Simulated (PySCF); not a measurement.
Gas-phase reaction: TiCl2(OH)2 + 2 HCl = TiCl4 + 2 H2O

Method: PySCF energies plus ideal-gas RRHO corrections (1 bar). † marks an energy on the PBE0/def2-TZVP geometry and frequencies; other levels use their own. MP2 freezes the core. 6-31G* has spherical d functions here. All species are closed-shell singlets. B3LYP is the form with VWN-RPA correlation. TiCl2(OH)2: computed as isolated molecules; such fragments, hydroxides, amides, oligomers or adducts are transient or little studied in the gas. MP2 isn't extrapolated to the basis-set limit; its ΔH°(298 K) is 0.9 kJ in def2-SVP and -38.9 kJ in def2-TZVPP. The harmonic model lacks anharmonicity and excited electronic states, which grow with temperature; levels with a mode under 35 cm⁻¹ are left out. Soft modes under 120 cm⁻¹ make the harmonic entropy rough for TiCl2(OH)2, TiCl4.

ΔH° and ΔS° at 298 K: B3LYP/6-31G* 36 kJ, -22 J/K; BLYP/def2-TZVP† -9 kJ, -25 J/K; MP2/def2-TZVPP† -39 kJ, -25 J/K; PBE/def2-TZVP† -17 kJ, -25 J/K.

With the heat capacities included, give log10 K (1 bar) at 500, 600, 800, 1600, 1800 K from B3LYP/6-31G*, BLYP/def2-TZVP†, MP2/def2-TZVPP†, PBE/def2-TZVP†.


```tsv
T (K)	B3LYP/6-31G*	BLYP/def2-TZVP†	MP2/def2-TZVPP†	PBE/def2-TZVP†
500	-5.0	-0.5	2.7	0.4
600	-4.4	-0.7	1.9	0.0
800	-3.8	-1.0	1.0	-0.5
1600	-3.0	-1.7	-0.7	-1.4
1800	-3.0	-1.8	-0.9	-1.6
```
